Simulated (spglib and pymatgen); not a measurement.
A powder of EuIO is tetragonal.

Simulated powder pattern, Ag Kα, λ = 0.560885 Å (kinematic, ideal powder, no thermal factors, no anomalous dispersion; the 18 strongest lines at most, above 1 %, up to 2θ = 30°):

| 2θ (°) | I/Imax (%) |
|---|---|
| 3.33 | 26 |
| 10.44 | 100 |
| 11.35 | 43 |
| 12.84 | 18 |
| 13.35 | 6.3 |
| 16.08 | 22 |
| 17.56 | 17 |
| 19.21 | 40 |
| 20.25 | 14 |
| 20.63 | 9.7 |
| 20.96 | 7.5 |
| 22.82 | 7.8 |
| 23.28 | 7.1 |
| 24.85 | 9.2 |
| 25.15 | 8.8 |
| 25.56 | 9.2 |
| 28.94 | 7.1 |
| 29.74 | 10 |

Question: Index the lines and give the lattice centring and cell parameters.

Answer: Centring P, a = 4.0091 Å, b = 4.0091 Å, c = 9.6480 Å, α = 90.00°, β = 90.00°, γ = 90.00°. Lines: 3.33° (001), 10.44° (102), 11.35° (110), 12.84° (103), 13.35° (004), 16.08° (200), 17.56° (114), 19.21° (212), 20.25° (115), 20.63° (213), 20.96° (204), 22.82° (220), 23.28° (205), 24.85° (107), 25.15° (302), 25.56° (310), 28.94° (314), 29.74° (217). The structure behind the pattern has space group P4/nmm, origin choice 1 (No. 129); the lines alone need not fix it.

Coordinates from mp-600622 of the Materials Project (computed, not measured). Analysis: spglib and pymatgen, 0.01 Å.
